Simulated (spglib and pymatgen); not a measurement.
**Yb3Pd4: one structure**

A powder of Yb3Pd4 is trigonal.

Simulated powder pattern, Fe Kα, λ = 1.93735 Å (kinematic, ideal powder, no thermal factors, no anomalous dispersion; the 18 strongest lines at most, above 1 %, up to 2θ = 90°):

```csv
2θ (°),I/Imax (%)
32.97,9.2
40.36,13
41.52,20
44.21,6.6
46.83,100
47.80,78
48.82,8.4
54.45,7.9
60.58,6.5
61.45,5.2
67.19,7.0
69.15,22
71.48,5.9
71.90,5.6
84.67,5.7
86.99,11
87.71,17
88.47,6.3
```

Problem. What lattice and cell parameters give these lines?

Solution. Centring R, a = b = 12.8983 Å, c = 5.8016 Å, α = β = 90.00°, γ = 120.00°. Lines: 32.97° (2 1 -3 1)+(3 -1 -2 1), 40.36° (0 1 -1 2), 41.52° (4 -3 -1 1)+(1 3 -4 1), 44.21° (2 0 -2 2), 46.83° (1 4 -5 0)+(4 1 -5 0), 47.80° (3 -2 -1 2)+(1 2 -3 2), 48.82° (3 2 -5 1)+(5 -2 -3 1), 54.45° (3 1 -4 2)+(4 -1 -3 2), 60.58° (5 -3 -2 2)+(2 3 -5 2), 61.45° (5 1 -6 1)+(6 -1 -5 1), 67.19° (4 3 -7 1)+(7 -3 -4 1), 69.15° (4 2 -6 2)+(6 -2 -4 2), 71.48° (2 2 -4 3)+(4 -2 -2 3), 71.90° (1 5 -6 2)+(6 -5 -1 2), 84.67° (1 0 -1 4), 86.99° (6 3 -9 0)+(3 6 -9 0), 87.71° (8 -3 -5 2)+(0 7 -7 2), 88.47° (9 -4 -5 1)+(5 4 -9 1). The structure behind the pattern has space group R-3, hexagonal axes (No. 148); the lines alone need not fix it.

The structure is the DFT-relaxed one (GGA, GGA+U or r2SCAN) of Materials Project entry mp-1105057. By spglib and pymatgen, symprec 0.01 Å.
